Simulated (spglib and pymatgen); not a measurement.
# Tm(Al2Cu)4 in I4/mmm

Space group I4/mmm (No. 139); a = 8.7087 Å, b = 8.7087 Å, c = 5.0725 Å, α = 90.00°, β = 90.00°, γ = 90.00°

```json
[
 {"atom": "Tm", "site": "2a", "symmetry": "4/mmm", "x": "0.0000", "y": "0.0000", "z": "0.0000"},
 {"atom": "Al", "site": "8j", "symmetry": "m2m.", "x": "0.0000", "y": "0.2178", "z": "0.5000"},
 {"atom": "Al", "site": "8i", "symmetry": "m2m.", "x": "0.0000", "y": "0.3478", "z": "0.0000"},
 {"atom": "Cu", "site": "8f", "symmetry": "..2/m", "x": "0.2500", "y": "0.2500", "z": "0.2500"}
]
```

Question: Expand the sites to the full conventional cell.

Answer: 26 atoms, in fractional coordinates:

```csv
atom,x,y,z
Tm,0.0000,0.0000,0.0000
Tm,0.5000,0.5000,0.5000
Al,0.0000,0.2178,0.5000
Al,0.0000,0.7822,0.5000
Al,0.2178,0.0000,0.5000
Al,0.2822,0.5000,0.0000
Al,0.5000,0.2822,0.0000
Al,0.5000,0.7178,0.0000
Al,0.7178,0.5000,0.0000
Al,0.7822,0.0000,0.5000
Al,0.0000,0.3478,0.0000
Al,0.0000,0.6522,0.0000
Al,0.1522,0.5000,0.5000
Al,0.3478,0.0000,0.0000
Al,0.5000,0.1522,0.5000
Al,0.5000,0.8478,0.5000
Al,0.6522,0.0000,0.0000
Al,0.8478,0.5000,0.5000
Cu,0.2500,0.2500,0.2500
Cu,0.2500,0.2500,0.7500
Cu,0.2500,0.7500,0.2500
Cu,0.2500,0.7500,0.7500
Cu,0.7500,0.2500,0.2500
Cu,0.7500,0.2500,0.7500
Cu,0.7500,0.7500,0.2500
Cu,0.7500,0.7500,0.7500
```

Coordinates from mp-865864 of the Materials Project (computed, not measured). Worked out with spglib and pymatgen to 0.01 Å.
